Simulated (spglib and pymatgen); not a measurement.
A powder of Cs₂KYBr₆ is cubic.

Simulated powder pattern, Mo Kα, λ = 0.71073 Å (kinematic, ideal powder, no thermal factors, no anomalous dispersion; the 18 strongest lines at most, above 1 %, up to 2θ = 45°):

```csv
2θ (°),I/Imax (%)
5.91,11
9.66,33
11.84,94
13.68,100
16.77,15
19.39,76
21.70,9.9
22.77,46
23.80,28
25.74,11
27.55,13
30.08,19
30.88,36
33.91,26
36.04,13
41.24,11
41.85,15
44.23,9.5
```

Task: What lattice and cell parameters give these lines?

Result: Centring F, a = 11.9396 Å, b = 11.9396 Å, c = 11.9396 Å, α = 90.00°, β = 90.00°, γ = 90.00°. Lines: 5.91° (111), 9.66° (220), 11.84° (222), 13.68° (400), 16.77° (422), 19.39° (440), 21.70° (620), 22.77° (622), 23.80° (444), 25.74° (642), 27.55° (800), 30.08° (662), 30.88° (840), 33.91° (844), 36.04° (10 2 2)+(666), 41.24° (10 6 2), 41.85° (884)+(12 0 0), 44.23° (12 4 0). The structure behind the pattern has space group Fm-3m (No. 225); the lines alone need not fix it.

Coordinates from mp-1112842 of the Materials Project (computed, not measured). (spglib and pymatgen; tolerance 0.01 Å.)
